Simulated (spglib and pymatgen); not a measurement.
Simulated powder pattern, Fe Kα, λ = 1.93735 Å (kinematic, ideal powder, no thermal factors, no anomalous dispersion; the 14 strongest lines at most, above 1 %, up to 2θ = 90°):

```tsv
2θ (°)	I/Imax (%)
18.94	65
19.05	63
21.61	100
23.27	95
24.05	44
29.66	24
33.64	32
33.77	30
41.54	27
41.99	25
42.19	25
55.06	23
55.39	23
65.74	25
```

Task: Which structure gives this pattern?
(A) K2PdCl4, P4/mmm (No. 123), a = b = 7.0576 Å, c = 4.0964 Å, α = β = γ = 90.00°
(B) K2MgCl4, I4/mmm (No. 139), a = b = 4.9284 Å, c = 15.6187 Å, α = β = γ = 90.00°
(C) K2TcCl6, Fm-3m (No. 225), a = b = c = 9.8255 Å, α = β = γ = 90.00°
(D) KTaCl6, C2/c (No. 15), a = 11.9575 Å, b = 6.2167 Å, c = 12.0239 Å, α = γ = 90.00°, β = 101.72°

Result: D, KTaCl6, C2/c (No. 15), a = 11.9575 Å, b = 6.2167 Å, c = 12.0239 Å, α = γ = 90.00°, β = 101.72°

Other candidates: K2MgCl4, DFT-relaxed, Materials Project mp-27207; K2PdCl4, DFT-relaxed, Materials Project mp-22956; K2TcCl6, DFT-relaxed, Materials Project mp-27632.

Coordinates from mp-1211251 of the Materials Project (computed, not measured). Worked out with spglib and pymatgen to 0.01 Å.
